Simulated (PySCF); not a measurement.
Gas-phase reaction: F + C₂H₅ + 4 CHF₂ → 3 CH₃CF₃

Computed with PySCF (xtb for GFN2) and rigid-rotor harmonic-oscillator thermochemistry at 1 bar. S°(298 K) at PBE0/def2-TZVP differs from the NASA 1993 table for C₂H₅ (+9 J/mol/K); whether the harmonic model or the table's entry is off was not settled. † marks an energy on the PBE0/def2-TZVP geometry and frequencies; other levels use their own. MP2 freezes the core. Open shells (unrestricted): F (multiplicity 2, electronic degeneracy 6), C₂H₅ (multiplicity 2), CHF₂ (multiplicity 2); the rest are closed-shell singlets. GFN2 has no spin-polarisation term. Spin-orbit splitting is ignored; it lowers the true energy and changes the entropy of F. CHF₂: computed as isolated molecules; such fragments, hydroxides, amides, oligomers or adducts are transient or little studied in the gas. MP2 isn't extrapolated to the basis-set limit; its ΔH°(298 K) is -1525.2 kJ in def2-SVP and -1523.2 kJ in def2-TZVPP. The harmonic model lacks anharmonicity and excited electronic states, which grow with temperature; levels with a mode under 35 cm⁻¹ are left out. Internal rotation in C₂H₅, CH₃CF₃ is treated as a harmonic vibration of one conformer, which makes the entropy rough.

ΔH° and ΔS° at 298 K: GFN2-xTB -1599 kJ, -574 J/K; MP2/def2-TZVPP† -1523 kJ, -582 J/K; PBE/def2-TZVP† -1424 kJ, -582 J/K; PBE0/def2-QZVP† -1414 kJ, -582 J/K; PBE0/def2-TZVP -1420 kJ, -582 J/K.

### Question
With the heat capacities included, give log10 K (1 bar) at 500, 600, 1000, 1200, 2000 K from GFN2-xTB, MP2/def2-TZVPP†, PBE/def2-TZVP†, PBE0/def2-QZVP†, PBE0/def2-TZVP.

### Answer
| T (K) | GFN2-xTB | MP2/def2-TZVPP† | PBE/def2-TZVP† | PBE0/def2-QZVP† | PBE0/def2-TZVP |
|---|---|---|---|---|---|
| 500 | 137.0 | 128.7 | 118.3 | 117.3 | 118.0 |
| 600 | 109.2 | 102.2 | 93.5 | 92.7 | 93.2 |
| 1000 | 53.7 | 49.3 | 44.1 | 43.6 | 43.9 |
| 1200 | 39.9 | 36.2 | 31.8 | 31.4 | 31.7 |
| 2000 | 12.5 | 10.1 | 7.5 | 7.3 | 7.4 |
